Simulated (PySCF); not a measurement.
Gas-phase reaction: GaCl + 2 HCl = GaCl3 + H2

Computed with PySCF and rigid-rotor harmonic-oscillator thermochemistry at 1 bar. † marks an energy on the PBE0/def2-TZVP geometry and frequencies; other levels use their own. MP2 freezes the core. All species are closed-shell singlets. Ga: all electrons, no relativistic terms. MP2 isn't extrapolated to the basis-set limit.

```csv
level,"ΔH°(298 K), kJ"
MP2/def2-TZVPP†,___
PBE/def2-SVP,-190
PBE/def2-TZVP†,-176
PBE0/def2-SVP†,___
r2SCAN/def2-TZVP†,-215
LDA/def2-TZVP†,-204
ωB97M-V/def2-TZVP†,___
```

Problem. What belongs in the gaps?

Solution. 
- MP2/def2-TZVPP†, ΔH°(298 K), kJ: -223
- PBE0/def2-SVP†, ΔH°(298 K), kJ: -201
- ωB97M-V/def2-TZVP†, ΔH°(298 K), kJ: -192
